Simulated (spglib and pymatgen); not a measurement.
**DyIn2Ni9: one structure**

Space group P4/mbm (No. 127); a = b = 8.234 Å, c = 4.813 Å, α = β = γ = 90.00°

```json
[
 {"atom": "Dy", "site": "2a", "symmetry": "4/m..", "x": "0.0000", "y": "0.0000", "z": "0.0000"},
 {"atom": "In", "site": "4g", "symmetry": "m.2m", "x": "0.1259", "y": "0.3741", "z": "0.0000"},
 {"atom": "Ni", "site": "8k", "symmetry": "..m", "x": "0.3234", "y": "0.1766", "z": "0.2479"},
 {"atom": "Ni", "site": "8j", "symmetry": "m..", "x": "0.0644", "y": "0.2054", "z": "0.5000"},
 {"atom": "Ni", "site": "2c", "symmetry": "m.mm", "x": "0.0000", "y": "0.5000", "z": "0.5000"}
]
```

Problem. Compute the powder pattern for Fe Kα radiation (λ = 1.93735 Å).

Solution. Simulated powder pattern, Fe Kα, λ = 1.93735 Å (kinematic, ideal powder, no thermal factors, no anomalous dispersion; the 30 strongest lines at most, above 1 %, up to 2θ = 90°):

| 2θ (°) | I/Imax (%) | hkl |
|---|---|---|
| 23.22 | 2.1 | (001) |
| 30.27 | 1.9 | (111) |
| 30.50 | 1.9 | (210) |
| 36.07 | 8.4 | (201) |
| 38.69 | 11 | (211) |
| 38.87 | 8.0 | (220) |
| 43.68 | 26 | (310) |
| 45.77 | 23 | (221) |
| 47.47 | 17 | (002) |
| 50.04 | 100 | (311) |
| 51.64 | 2.5 | (112) |
| 55.58 | 27 | (202) |
| 56.00 | 34 | (321) |
| 57.48 | 64 | (212) |
| 58.03 | 27 | (410) |
| 59.88 | 9.4 | (330) |
| 61.57 | 5.2 | (401) |
| 63.36 | 8.1 | (411) |
| 63.49 | 14 | (420) |
| 65.12 | 3.8 | (331) |
| 73.72 | 4.8 | (510) |
| 78.50 | 9.0 | (511) |
| 79.76 | 1.9 | (332) |
| 82.97 | 7.4 | (422) |
| 83.32 | 2.0 | (521) |
| 83.44 | 7.6 | (440) |
| 86.62 | 4.1 | (530) |
| 87.17 | 3.7 | (223) |
| 88.09 | 7.0 | (441) |
| 89.80 | 4.4 | (600) |

Structure: Materials Project mp-1191362, relaxed with DFT. Worked out with spglib and pymatgen to 0.01 Å.
